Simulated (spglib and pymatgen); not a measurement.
Er in Fm-3m

Space group Fm-3m (No. 225); a = b = c = 4.960 Å, α = β = γ = 90.00°

```tsv
atom	site	symmetry	x	y	z
Er	4a	m-3m	0.0000	0.0000	0.0000
```

In the conventional cell, repeated periodically, the Er atom at (0.0000, 0.0000, 0.0000) of the first cell is removed; no atom relaxes.

Task: Which space group has the crystal after this change?

Result: Cubic, point group m-3m (order 48, from 48), Pearson symbol cP3. Sites in one of the equivalent settings:

Space group Pm-3m (No. 221); a = b = c = 4.960 Å, α = β = γ = 90.00°

| atom | site | symmetry | x | y | z |
|---|---|---|---|---|---|
| Er | 3c | 4/mm.m | 0.0000 | 0.5000 | 0.5000 |

Coordinates from mp-10752 of the Materials Project (computed, not measured). Analysis: spglib and pymatgen, 0.01 Å.
